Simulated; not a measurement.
# Simulated XPS, UPS and emission spectra of Sr2AlPd2

What would valence photoemission of Sr2AlPd2 look like, and what sets its shape?

Calculated with an electronic-structure code; DFT, PBEsol, plane-wave PAW, default files, scalar-relativistic, in the first sound run; inputs show where later runs differ.

This is a report of a sequence of runs, with most program output left out.

## Step 1: The starting structure

The structure is orthorhombic, space group Fdd2 (No. 43). Conventional cell: a = 10.415 Å, b = 15.582 Å, c = 6.044 Å, α = 90.00°, β = 90.00°, γ = 90.00°. Nearest to Pd lie 2 Al at 2.55 to 2.57 Å and 2 Pd at 3.01 Å and 6 Sr at 3.18 to 3.32 Å. Nearest to Sr lie 6 Pd at 3.18 to 3.32 Å and 2 Al at 3.46 to 3.55 Å. Al has 4 Pd at 2.55 to 2.57 Å and 4 Sr at 3.46 to 3.55 Å nearest. Farther neighbours are not listed.

## Step 2: Self-consistent run, DOS and bands

First the ground state, then the DOS by atom and shell, which the cross sections turn into spectra. The DOS is taken on a denser mesh than the density.

Input file input.yaml:

```yaml
crystal:
  lattice:
    - [0.0, 7.7912, 3.02185]
    - [5.20725, 0.0, 3.02185]
    - [5.20725, 7.7912, 0.0]
  atoms:
    - { symbol: Pd, position: [0.181, 0.259, 0.56358] }
    - { symbol: Pd, position: [0.259, 0.181, 0.99642] }
    - { symbol: Pd, position: [0.25358, 0.68642, 0.991] }
    - { symbol: Pd, position: [0.68642, 0.25358, 0.069] }
    - { symbol: Sr, position: [0.6084, 0.8449, 0.99032] }
    - { symbol: Sr, position: [0.8449, 0.6084, 0.55638] }
    - { symbol: Sr, position: [0.69362, 0.25968, 0.4051] }
    - { symbol: Sr, position: [0.25968, 0.69362, 0.6416] }
    - { symbol: Al, position: [0.25, 0.25, 0.25] }
    - { symbol: Al, position: [0.0, 0.0, 0.0] }
kpoints:
  mp_grid: { grid: [6, 6, 6] }
  band_path:
    path:
      - [[0.0, 0.0, 0.0], [0.0, 0.5, 0.5], [-0.5, 0.5, 0.0], [-0.5, 0.0, -0.5], [0.0, 0.0, 0.0], [-0.371799, -0.371799, 0.0]]
      - [[-0.628201, 0.371799, 0.0], [-0.5, 0.5, 0.0]]
      - [[0.0, 0.5, 0.5], [-0.203416, 0.296584, 0.5]]
      - [[-0.796584, -0.296584, -0.5], [-0.5, 0.0, -0.5]]
      - [[0.0, 0.0, 0.0], [-0.5, 0.0, 0.0]]
    npoints: 10
scf:
  occupations: { method: fermi_dirac, width: 0.05 }
  n_extra_bands: 24
hamiltonian:
  xc: pbesol
  pseudopotentials: { kind: paw }
output:
  forces: true
  stress: true
  dos:
    projected: true
    de: 0.05
    e_range: [-30, 12]
    nscf_kmesh: { grid: [12, 12, 12] }
  fatbands: true
  write_density: true
  write_potential: true
  elf: true
  volumetric_format: npy
```

Started as:

```console
dft run input.yaml --threads 4 --pin off --max-ram 8192MiB --backend cpu --events-out ev --progress --plain --runs-dir out
```

Wall time 5.6 min (4 threads of Arm Neoverse V1, shared host); peak memory 3 GiB.

Numbers from this step:

```yaml
free_energy: -42651.0175 eV
energy_at_zero_smearing: -42650.9941 eV
smearing_term_ts: 0.04678 eV
fermi_energy: 10.41 eV
symmetry_operations: 4
pressure: -1.550 GPa
zero_of_energy: Fermi level
share_of_occupied_states_in_no_projected_shell: 0.0313 of the occupied states in the window
dos_at_the_fermi_level: 6.066 states/eV/cell
```

Electronic bands along the path, in eV, zero at the Fermi level; # counts the bands kept:

```tsv
point	#24	#25	#26	#27	#28	#29	#30	#31
Γ	-0.46	-0.20	0.09	0.12	0.39	0.42	0.64	0.80
halfway	-1.47	-1.00	-0.77	-0.17	0.28	0.56	0.61	1.30
T	-2.24	-1.16	-1.16	-0.01	-0.01	0.11	0.11	1.93
halfway	-2.42	-0.83	-0.83	-0.20	-0.20	0.66	0.66	1.47
Z	-2.54	-0.79	-0.79	0.38	0.38	0.64	0.64	1.33
halfway	-1.72	-0.59	-0.59	0.20	0.20	0.71	0.71	1.24
Y	-1.23	-0.20	-0.20	0.15	0.15	0.69	0.69	0.99
halfway	-0.55	-0.17	-0.08	0.01	0.30	0.50	0.72	0.97
Γ	-0.46	-0.20	0.09	0.12	0.39	0.42	0.64	0.80
halfway	-1.39	-1.09	-0.78	-0.46	0.48	0.80	1.09	1.28
Λ0	-2.30	-1.51	-0.61	-0.43	0.74	1.03	1.04	1.22
jump to Q0	-2.30	-1.51	-0.61	-0.43	0.74	1.03	1.04	1.22
halfway	-2.46	-1.16	-0.59	-0.06	0.61	0.79	0.82	1.23
Z	-2.54	-0.79	-0.79	0.38	0.38	0.64	0.64	1.33
jump to T	-2.24	-1.16	-1.16	-0.01	-0.01	0.11	0.11	1.93
halfway	-2.16	-1.24	-1.24	-0.54	-0.54	0.82	0.82	1.66
G0	-2.00	-1.21	-1.21	-0.53	-0.53	1.10	1.10	1.27
jump to H0	-2.00	-1.21	-1.21	-0.53	-0.53	1.10	1.10	1.27
halfway	-1.51	-0.76	-0.76	-0.08	-0.08	0.82	0.82	1.18
Y	-1.23	-0.20	-0.20	0.15	0.15	0.69	0.69	0.99
jump to Γ	-0.46	-0.20	0.09	0.12	0.39	0.42	0.64	0.80
halfway	-1.40	-0.93	-0.39	-0.08	0.28	0.66	0.89	1.21
L	-2.02	-1.11	-0.46	-0.36	0.28	0.62	0.73	1.08
```

Of the projections kept (Pd d, Sr s, Al s, Al p, not projected), the largest for each band there; the rest of the weight can lie on other orbitals:

```tsv
point	#24	#25	#26	#27	#28	#29	#30	#31
Γ	Al p 0.71	Al p 0.74	Al p 0.66	Al p 0.40	not projected 0.34	Al p 0.56	not projected 0.53	not projected 0.72
T	Pd d 0.41	Al p 0.42	Al p 0.42	Sr s 0.43	Sr s 0.43	Al p 0.47	Al p 0.47	not projected 0.74
Z	Pd d 0.76	Al p 0.35	Al p 0.35	Al p 0.51	Al p 0.51	not projected 0.30	not projected 0.30	not projected 0.75
Y	Al p 0.43	Al p 0.65	Al p 0.65	Al p 0.48	Al p 0.48	not projected 0.55	not projected 0.55	not projected 0.83
Γ	Al p 0.71	Al p 0.74	Al p 0.66	Al p 0.40	not projected 0.34	Al p 0.56	not projected 0.53	not projected 0.72
Λ0	Pd d 0.70	Sr s 0.36	Al p 0.31	Al p 0.33	not projected 0.46	not projected 0.67	Al p 0.60	not projected 0.51
```

The DOS has structure finer than the step of the table below, so its rows give means over 1 eV, whole bins alone (the curve runs from -19.1 to 6.03 eV). Peaks (eV: height): total -17.2: 60.5, -2.8: 42.4, 0.7: 10.5, 5.2: 12.6; Pd 4d -2.8: 39.8; Al 3p -3.7: 3.22, -0.1: 3.28, 0.2: 2.62, 0.7: 2.39; Sr 5s -6.2: 0.697, -3.7: 1.49, -0.6: 0.931, 0.7: 2.10; Al 3s -6.2: 2.57, -5.6: 2.73, -1.9: 0.413, 4.8: 0.361.

* holds the states left over by the projection beside any projected weight of its own, shared among the starred shells. Table of DOS by E, zero at the Fermi level; means over each step; 7 of 10 lines; values in states/eV/cell:

```tsv
E (eV)	total	Pd 4d	Al 3p	Sr 5s	Al 3s	Pd 5p*	Sr 4d*
-18	3.92	0.0143	0.0395	0.0177	0.00778	2.8e-4	0
-17	20.1	0.0695	0.102	0.0619	0.0173	0.00130	0
-16	0	0	0	0	0	0	0
-15	0	0	0	0	0	0	0
-14	0	0	0	0	0	0	0
-13	0	0	0	0	0	0	0
-12	0	0	0	0	0	0	0
-11	0	0	0	0	0	0	0
-10	0	0	0	0	0	0	0
-9	0	0	0	0	0	0	0
-8	0	0	0	0	0	0	0
-7	0.377	0.0588	0.00785	0.135	0.156	0.00478	0.00440
-6	2.94	0.593	0.114	0.415	1.66	0.0517	0.0438
-5	0.723	0.158	0.0386	0.0437	0.449	0.0139	0.0107
-4	8.18	5.94	1.37	0.513	0.111	0.0874	0.0784
-3	26.0	23.0	1.25	0.860	0.141	0.278	0.264
-2	9.40	7.34	0.878	0.340	0.312	0.234	0.225
-1	3.75	0.785	1.32	0.752	0.219	0.326	0.312
0	4.72	0.692	2.25	0.550	0.106	0.545	0.531
1	7.66	0.439	1.52	1.07	0.134	2.24	2.23
2	8.16	0.245	0.530	0.355	0.0408	3.49	3.49
3	4.25	0.0995	0.179	0.111	0.0160	1.92	1.92
4	5.12	0.0952	0.190	0.212	0.127	2.25	2.25
5	9.59	0.129	0.313	0.459	0.260	4.21	4.21
```

Sums over each group's atoms; a table of it gives point samples, which can step over narrow peaks. The DOS of the group by E, zero at the Fermi level; values in states/eV:

```tsv
E (eV)	Pd1: Pd 4d	Al9: Al 3p	Sr5: Sr 5s	Al9: Al 3s	Sr5: Sr 5p	Pd1: Pd 5s	Sr5: Sr 4p
-8	0	0	0	0	0	0	0
-6	0.598	0.108	0.355	1.62	0.0312	0.0317	0
-4	2.96	1.14	0.262	0.107	0.0179	0.0481	0
-2	6.93	0.851	0.343	0.369	0.0322	0.0235	0
0	0.793	3.15	0.495	0.0999	0.0453	0.00482	0
2	0.230	0.435	0.372	0.0378	0.00609	0.00301	0
4	0.0967	0.204	0.228	0.112	0.00139	0.00119	0
```

Simulated valence spectra by photon energy, shown to 13 eV, since a deeper line would dwarf them at some energies; the 100 % can be that line's tail at the edge; this run's widths, added to any smearing of the DOS itself: Gaussian 0.35 eV, Lorentzian 0.2 eV plus 0.03 an eV of depth. Table of intensity by binding energy, zero at the Fermi level; values in % of the maximum within 13 eV:

```tsv
binding energy (eV)	21.2 eV	150 eV	1486.7 eV	2984.3 eV	5950 eV
-1.0	0.618	0.785	0.633	0.667	0.741
-0.5	1.00	1.39	0.969	1.02	1.14
0.0	3.86	6.78	3.17	3.36	3.97
0.5	6.13	10.1	5.19	5.60	6.83
1.0	6.89	10.2	6.39	6.81	8.02
1.5	10.1	12.7	9.96	10.3	11.2
2.0	33.6	35.5	33.5	33.7	34.2
2.5	79.5	80.2	79.2	79.2	79.3
3.0	91.4	91.8	91.6	91.6	91.9
3.5	58.6	61.4	59.0	59.3	60.1
4.0	23.1	25.5	23.3	23.5	24.1
4.5	7.01	8.19	7.17	7.30	7.62
5.0	3.10	4.60	3.45	3.71	4.28
5.5	3.66	7.90	4.61	5.33	6.92
6.0	3.46	7.83	4.48	5.29	7.11
6.5	2.20	4.93	2.91	3.49	4.84
7.0	0.908	1.79	1.20	1.43	1.94
7.5	0.510	0.899	0.691	0.817	1.07
8.0	0.371	0.662	0.540	0.653	0.865
8.5	0.291	0.555	0.467	0.582	0.792
9.0	0.238	0.499	0.429	0.551	0.772
9.5	0.199	0.473	0.410	0.545	0.787
10.0	0.169	0.466	0.408	0.558	0.828
10.5	0.146	0.476	0.418	0.590	0.895
11.0	0.127	0.502	0.443	0.641	0.993
11.5	-	0.546	0.483	0.715	1.13
12.0	-	0.612	0.542	0.819	1.31
12.5	-	0.707	0.626	0.962	1.56
```

Maxima picked by a test of local sharpness, so broad peaks and shoulders can be missing; peaks within 0.45 eV of a curve's cut are left out. Valence peaks, by row:

```tsv
photon energy (eV)	binding energy (eV)	height (% of the maximum within 13 eV)	main shell	its share (%)
21.2	2.8	100	Pd 4d	98.64
150	17.35	90.22	Sr 4p	99.32
150	5.65	8.302	Al 3s	54.02
150	2.8	100	Pd 4d	95.79
150	0.35	10.26	Al 3p	38.12
1487	17.35	80.04	Sr 4p	99.56
1487	2.8	100	Pd 4d	99.13
2984	17.35	129.9	Sr 4p	99.7
2984	2.8	100	Pd 4d	98.68
5950	17.35	217.8	Sr 4p	99.78
5950	2.8	100	Pd 4d	97.39
```

The intensity has structure finer than the step of the table below, so its rows give means over 1 eV, whole bins alone (the curve runs from -19.1 to 1.43 eV). Peaks (eV: height): Pd L-beta2 -2.9: 100.0; Al K-beta -3.5: 92.6, -0.5: 100.0; Al K-beta, E along x -3.5: 103, -0.4: 101; Al K-beta, E along y -2.2: 108; Al K-beta, E along z -3.5: 78.8, -0.5: 123.

Shapes are the site's partial DOS without matrix elements, which overweights lines from ligand s bands. Table of intensity by emission energy less the core level's binding energy, zero at the Fermi level; means over each step; values in % of the unpolarised maximum:

```tsv
emission energy less the core level's binding energy (eV)	Pd L-beta2	Al K-beta	Al K-beta, E along x	Al K-beta, E along y	Al K-beta, E along z	Al L2,3
-18	0.942	3.23	3.58	2.51	3.60	0.667
-17	1.07	3.83	4.16	3.10	4.23	0.807
-16	1.14	1.09	1.15	0.954	1.16	0.154
-15	1.25	0.492	0.497	0.489	0.487	0.0867
-14	1.45	0.390	0.378	0.429	0.361	0.0877
-13	1.73	0.391	0.367	0.457	0.343	0.105
-12	2.13	0.438	0.404	0.534	0.372	0.137
-11	2.70	0.529	0.481	0.662	0.438	0.194
-10	3.54	0.679	0.610	0.871	0.550	0.302
-9	4.87	0.938	0.828	1.23	0.744	0.555
-8	7.15	1.48	1.26	2.01	1.16	1.63
-7	11.4	3.51	2.63	5.08	2.79	22.1
-6	19.3	8.59	6.44	13.7	5.62	87.9
-5	35.8	18.9	14.0	32.8	9.91	40.4
-4	69.1	70.2	67.7	92.3	50.5	8.70
-3	96.8	81.5	84.7	94.6	65.3	11.4
-2	76.8	66.4	47.6	103	48.2	20.1
-1	41.0	85.1	70.9	87.3	95.6	15.5
0	21.2	71.6	77.3	45.9	85.1	6.00
```

Sums over each group's atoms; left-over states aren't shared out by site. Site centres, by row:

```tsv
group	element	shell	occupied states	centre of occupied part (eV)	centre up to the window's top (eV)
Pd1	Pd	5s	0.1621	-4.073	-3.467
Pd1	Pd	4d	38.37	-2.957	-2.79
Sr5	Sr	5s	3.494	-3.182	-0.6921
Sr5	Sr	4p	23.65	-17.34	-17.34
Sr5	Sr	5p	0.2888	-2.891	-2.288
Al9	Al	3s	3.147	-4.906	-3.378
Al9	Al	3p	6.409	-2.467	-0.8846
```

ELF in the ab plane of the conventional cell at fractional z = 0.000, with atoms of Pd and Sr and Al within 0.2 Å of it. It is the smooth field of the valence electrons, not physical close to the nuclei.

Ten even steps from '_' (0.05) to '@' (0.82), each cell a mean:
```
..::++**==....##@@**##@@##..______..------....::--++**==..
**++++==--....%%@@****@@##..__::::::....::::--======--==**
----------::__::++####++::__..::::::::--::::++++==++==::--
::::::::::--::..__________......____..::::::==++++++==::::
........::--++++++==--::..____________..::----------::::::
____....--++##%%%%**==::..____________..--======::....____
____..::==**##%%##++--..______......::--======::..________
____....::--======--::......::::::----==------::..________
..______....____::::::::::::::::::==++++++==::::::........
..__--##@@@@##--__..--------====::==++++++==::::--------::
__..%%@@++==@@%%::..--++**++++++++==------::..........::..
____**@@%%%%@@**....==**++....__--**++--....--++**++::____
______::----::....::==****::....==**++::__==@@%%**@@@@--__
..::::::....::::--====--==++****++++==::__++@@##++%%@@==__
::::::::----::--++++++++--::----------::..__==####**--____
....__....::::--++++++++--::::::::::::::::::..__________..
__________..------------::::::........--==++++++==::....__
__________::======--::....________..::==**%%%%##++--..____
......::::--====--..______________::--++##%%##**==::..____
::::::--==--------::____________....::::--======::........
--::--++++++++--::::::..........____......__..::::::::::::
==----++++++++--::----------::__..**%%@@%%**....::------==
++++++--------::..........::..__++@@%%--**@@++__::==++**++
....++**==::....==****==..______--%%@@%%@@%%--__--****--__
```
Columns run along a (10.4 Å), rows up along b (15.6 Å), edges of the conventional cell, whose origin can differ from the input's. Atoms in or near the plane, at fractional coordinates: Pd at (0.84, 0.88), Pd at (0.34, 0.38), Pd at (0.66, 0.62), Pd at (0.16, 0.12), Sr at (0.33, 0.95), Sr at (0.83, 0.45), Sr at (0.17, 0.55), Sr at (0.67, 0.05), Al at (0.50, 0.50), Al at (0.00, 0.00).

Valence density in the ab plane of the conventional cell at fractional z = 0.000, with atoms of Pd and Sr and Al within 0.2 Å of it. It is the smooth field of the valence electrons, not physical close to the nuclei.

Ten steps, logarithmic in the rise over the least value, from '_' (0 e/Å³) to '@' (11 e/Å³), each cell a mean:
```
__........__..==********--..______..::::::........::::....
::........__..==********--..____________....--++**++--::::
..........____..--====--..______________..--**@@@@@@##--::
..........________________________..__....::++%%@@%%**--..
____....________________________......__....::------::..__
__________________________________________..........______
____________________________________..........____________
____________________........__....--==++==--....__......__
________....________............--**@@@@@@**::....________
____::==++++==::..__..........::--**%%@@%%++::..__________
__..==********==..__..........::::--====--::..____________
____--++****++--..__........____..::........::--==--..____
______..::::::........::::..__........__..::++******++::__
____________..::==****==--::::::......__..--++******++::__
__________..::==%%@@@@%%++::............__..::====--::____
__________....==##%%@@##==::............__________________
____....____....::----::....____......____________________
____________..........____________________________________
______............________________________________________
....::==++++--::..____....________________________........
..::++%%@@@@##==::..__________________....______..........
..::==%%@@@@##==....____________..--++++++--..__..........
::::::--====--....______________::++******++--..__........
__..............------::..______..==******==::____......__
```
Columns run along a (10.4 Å), rows up along b (15.6 Å), edges of the conventional cell, whose origin can differ from the input's. Atoms in or near the plane, at fractional coordinates: Pd at (0.84, 0.88), Pd at (0.34, 0.38), Pd at (0.66, 0.62), Pd at (0.16, 0.12), Sr at (0.33, 0.95), Sr at (0.83, 0.45), Sr at (0.17, 0.55), Sr at (0.67, 0.05), Al at (0.50, 0.50), Al at (0.00, 0.00).

Electrostatic potential energy in the ab plane of the conventional cell at fractional z = 0.000, with atoms of Pd and Sr and Al within 0.2 Å of it. With pseudopotentials it is smooth inside the atoms' cores, unlike the true potential.

Ten even steps from '0' (-63 eV) to '9' (13 eV), each cell a mean:
```
87899997200379999988899999877
89999996100279999999999767898
99999999767899999999996202599
99999999999999999999997424799
99999999999999999999999989999
99999999999999999999999999999
99999999999999999999999999999
99999999999999999987899999999
99999999999999999621369999999
99874468999999999632379999999
99710006999998888988899999999
99841147999977887899998878899
99998899999987877899984001689
99999999877899889999984000589
99999998411479999999998767899
99999998533589999999999999999
99999999988999999999999999999
99999999999999999999999999999
99999999999999999999999999999
99987789999999999999999999999
99741248999999999999999999999
99742258999999999854579999999
88988899999999998400038999988
87799999877899998631268999878
```
Columns run along a (10.4 Å; values clipped at the 3rd and 97th percentile), rows up along b (15.6 Å), edges of the conventional cell, whose origin can differ from the input's. Atoms in or near the plane, at fractional coordinates: Pd at (0.84, 0.88), Pd at (0.34, 0.38), Pd at (0.66, 0.62), Pd at (0.16, 0.12), Sr at (0.33, 0.95), Sr at (0.83, 0.45), Sr at (0.17, 0.55), Sr at (0.67, 0.05), Al at (0.50, 0.50), Al at (0.00, 0.00).

Recipe: projected DOS times atomic cross section and asymmetry factor (unpolarised light, 54.7° from the beam), occupied states only, Fermi edge at 20 K, a Lorentzian width of 0.2 eV growing by 0.03 eV per eV of binding energy, and a resolution of 0.35 eV. Curves are cut 10 eV under the photon energy, above any shell that the free atom's threshold puts out of reach, or at the lower edge of the window: 11.2 eV at 21.2 eV, 19.1 eV at 150 eV, 19.1 eV at 1486.7 eV, 19.1 eV at 2984.3 eV and 19.1 eV at 5950 eV. A star in tables and legends marks shells that hold the states left over by the projection (3.1 % of the filled ones), a stand-in for orbitals that the files don't project on. Matrix elements of the solid and inelastic losses aren't modelled, nor non-dipole terms, which matter above 3 keV.

Share of each shell in the spectrum's area (%), by photon energy:

```tsv
shell	21.2 eV	150 eV	1486.7 eV	2984.3 eV	5950 eV
Pd 4d	96.1	51.4	59.2	47.2	34.3
Sr 5s	0.1	0.8	0.5	0.9	1.7
Sr 4p	0.0	39.0	38.6	50.2	62.0
Al 3s	0.4	3.2	1.0	1.2	1.5
Al 3p	0.4	4.2	0.2	0.1	0.1
Sr 4d*	2.8	1.2	0.3	0.2	0.1
```

Cross sections used, in Mb an electron:

```tsv
shell	21.2 eV	150 eV	1486.7 eV	2984.3 eV	5950 eV
Pd 4d	2.7	0.037	0.0016	2.0e-4	1.9e-5
Sr 5s	0.031	0.0066	1.6e-4	4.2e-5	1.0e-5
Sr 4p	-	0.046	0.0018	3.5e-4	5.6e-5
Al 3s	0.15	0.028	3.5e-4	6.3e-5	1.0e-5
Al 3p	0.070	0.018	4.0e-5	3.8e-6	3.1e-7
Sr 4d*	2.5	0.028	2.4e-4	2.4e-5	1.8e-6
```

At the Fermi level the DOS is 6.07 states/eV a cell, and on the broadened curves Al 3p holds 55 % of the total there.

(Continued in part 2 of 2.)

[Logs are printed without paths, hosts, clocks, repeated set-up lines and the standing remarks that a program may print on its own settings, such as how far it seeks lower states.]

[Hosts, paths, dates, database ids (printed as entryN), source tags and the programs' standing remarks are cut or masked in the printed files.]

[Maps of the electrostatic potential energy from the program leave out the sawtooth potential of an applied field or a dipole correction, so their vacuum need not be flat; work functions include it.]

[Peak lists hold at most the 14 tallest peaks of each spectrum; further lines can be left out.]
